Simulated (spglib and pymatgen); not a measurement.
Hf$_{2}$CN: trigonal, a = 3.2354 Å, b = 3.2354 Å, c = 15.8481 Å, α = 90.00°, β = 90.00°, γ = 120.00°.

Problem. Give the spacings of the planes (103) and (2 3 -1) and the angle between them.

Solution. d(103) = 2.475 Å, d(2 3 -1) = 0.642 Å, angle between normals 46.4°; both lie in the zone [-9 7 3].

Problem. Compute d for (2 1 -1) and (323) and their interplanar angle.

Solution. d(2 1 -1) = 1.057 Å, d(323) = 0.638 Å, angle between normals 11.6°; both lie in the zone [5 -9 1].

Problem. Give the spacings of the planes (010) and (-1 3 -1) and the angle between them.

Solution. d(010) = 2.802 Å, d(-1 3 -1) = 1.057 Å, angle between normals 19.5°; both lie in the zone [-1 0 1].

Coordinates from mp-1223850 of the Materials Project (computed, not measured). Analysis: spglib and pymatgen, 0.01 Å.
